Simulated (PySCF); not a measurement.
Gas-phase reaction: 2 SiH₂ + 4 OH → 2 H₃SiOH + O₂

Method: PySCF energies plus ideal-gas RRHO corrections (1 bar). † marks an energy on the PBE0/def2-TZVP geometry and frequencies; other levels use their own. CCSD(T) freezes the core. 6-31G* has spherical d functions here. Open shells (unrestricted): OH (multiplicity 2, electronic degeneracy 4), O₂ (multiplicity 3); the rest are closed-shell singlets. Spin-orbit splitting is ignored; it lowers the true energy and changes the entropy of OH. H₃SiOH: computed as isolated molecules; such fragments, hydroxides, amides, oligomers or adducts are transient or little studied in the gas. CCSD(T) isn't extrapolated to the basis-set limit; its ΔH°(298 K) is -1177.3 kJ in def2-SVP and -1221.6 kJ in def2-TZVPP. The harmonic model lacks anharmonicity and excited electronic states, which grow with temperature; levels with a mode under 35 cm⁻¹ are left out. Internal rotation in H₃SiOH is treated as a harmonic vibration of one conformer, which makes the entropy rough.

ΔH° and ΔS° at 298 K: CCSD(T)/def2-SVP† -1177 kJ, -431 J/K; HF/6-31G* -872 kJ, -433 J/K; HF/def2-TZVP† -909 kJ, -431 J/K.

Q: With the heat capacities included, give log10 K (1 bar) at 500, 1200, 1400, 2000, 2500 K from CCSD(T)/def2-SVP†, HF/6-31G*, HF/def2-TZVP†.

A: 
```json
[
 {"T (K)": "500", "CCSD(T)/def2-SVP†": "100.3", "HF/6-31G*": "68.3", "HF/def2-TZVP†": "72.3"},
 {"T (K)": "1200", "CCSD(T)/def2-SVP†": "28.4", "HF/6-31G*": "14.9", "HF/def2-TZVP†": "16.8"},
 {"T (K)": "1400", "CCSD(T)/def2-SVP†": "21.2", "HF/6-31G*": "9.5", "HF/def2-TZVP†": "11.2"},
 {"T (K)": "2000", "CCSD(T)/def2-SVP†": "8.3", "HF/6-31G*": "0.0", "HF/def2-TZVP†": "1.3"},
 {"T (K)": "2500", "CCSD(T)/def2-SVP†": "2.4", "HF/6-31G*": "-4.4", "HF/def2-TZVP†": "-3.2"}
]
```
